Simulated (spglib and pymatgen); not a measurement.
Space group Amm2 (No. 38); a = 3.864 Å, b = 4.245 Å, c = 10.542 Å, α = β = γ = 90.00°

| atom | site | symmetry | x | y | z |
|---|---|---|---|---|---|
| Ho | 2a | mm2 | 0.0000 | 0.0000 | 0.8609 |
| Ho | 2b | mm2 | 0.5000 | 0.5000 | 0.6403 |
| Si | 2b | mm2 | 0.5000 | 0.5000 | 0.9184 |
| Ge | 2a | mm2 | 0.0000 | 0.0000 | 0.5805 |

Question: What layers does a cut along (110) meet, and what is the surface unit cell?

Answer: Surface mesh 5.740 Å × 10.542 Å, angle 90.0°, area 60.51 Å². The stacking repeats (up to a lateral shift) every 1.429 Å. Layers (atoms within 0.1 Å grouped), per mesh:

```json
[
 {"layer": "1", "height (Å)": "0.00", "atoms": "Ge Ho2 Si", "gap to next (Å)": "1.43"}
]
```

Structure: Materials Project mp-1223968, relaxed with DFT. (spglib and pymatgen; tolerance 0.01 Å.)
